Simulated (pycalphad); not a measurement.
Computed with pycalphad from the COST 507 light-alloy database (1999), at 1 atm. No gas phase is included, though pure Al would boil below 3050 K. These are 1990s assessments: newer ones move some temperatures and phases. Diffusion is slow at the low end, where real alloys seldom reach equilibrium.

Molar enthalpy of Al-61.4Ta (at.%) in equilibrium (SER reference):

| T (K) | H (kJ/mol) | phases |
|---|---|---|
| 3050 | 85.85 | LIQUID |
| 2850 | 78.31 | LIQUID |
| 2650 | 70.84 | LIQUID |
| 2450 | 63.49 | LIQUID |
| 2350 | 59.86 | LIQUID |
| 2250 | 56.27 | LIQUID |
| 2050 | 36.16 | SIGMA + LIQUID |
| 1850 | 19.56 | SIGMA |
| 1750 | 16.48 | SIGMA |
| 1650 | 13.42 | SIGMA |
| 1450 | 7.35 | SIGMA |
| 1250 | 1.34 | SIGMA |
| 1050 | -4.63 | SIGMA |
| 850 | -10.59 | SIGMA |
| 650 | -16.25 | SIGMA |

Cooling from 2250 K to 1850 K, across the freezing range, releases 36.7 kJ/mol, or 302 J/g. The slope is 36 J/(mol K) in the liquid and 31 J/(mol K) just below the solidus, where it includes any heat of precipitation. Liquidus 2227 K, solidus 1897 K. Changes were sought between steps of 100 K, so a narrower field can be missed.

Database names, with the compositions (at.%) that they take in these runs: SIGMA: Ta 61-70 Al 30-39.
